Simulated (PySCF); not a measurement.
Gas-phase reaction: 2 TaCl4NH2 + N ⇌ 2 TaCl3NH + 2 Cl + NH2

Computed with PySCF and rigid-rotor harmonic-oscillator thermochemistry at 1 bar. † marks an energy on the PBE0/def2-TZVP geometry and frequencies; other levels use their own. MP2 and CCSD(T) freeze the core. Open shells (unrestricted): N (multiplicity 4), Cl (multiplicity 2), NH2 (multiplicity 2); the rest are closed-shell singlets. Spin-orbit splitting is ignored; it lowers the true energy and changes the entropy of Cl. B3LYP is the form with VWN-RPA correlation. Ta: scalar-relativistic def2 core potential, no spin-orbit coupling. TaCl4NH2, TaCl3NH: computed as isolated molecules; such fragments, hydroxides, amides, oligomers or adducts are transient or little studied in the gas. MP2 isn't extrapolated to the basis-set limit. CCSD(T) isn't extrapolated to the basis-set limit.

```csv
level,"ΔH°(298 K), kJ"
B3LYP/def2-TZVP†,317
BLYP/def2-TZVP†,287
CCSD(T)/def2-SVP†,(withheld)
M06-2X/def2-TZVP†,(withheld)
MP2/def2-TZVPP†,366
PBE/def2-SVP,(withheld)
PBE0/def2-QZVP†,369
PBE0/def2-TZVP,(withheld)
r2SCAN/def2-TZVP†,404
LDA/def2-TZVP†,477
```

Problem. Fill in the missing entries.

Solution. 
- CCSD(T)/def2-SVP†, ΔH°(298 K), kJ: 353
- M06-2X/def2-TZVP†, ΔH°(298 K), kJ: 393
- PBE/def2-SVP, ΔH°(298 K), kJ: 375
- PBE0/def2-TZVP, ΔH°(298 K), kJ: 369
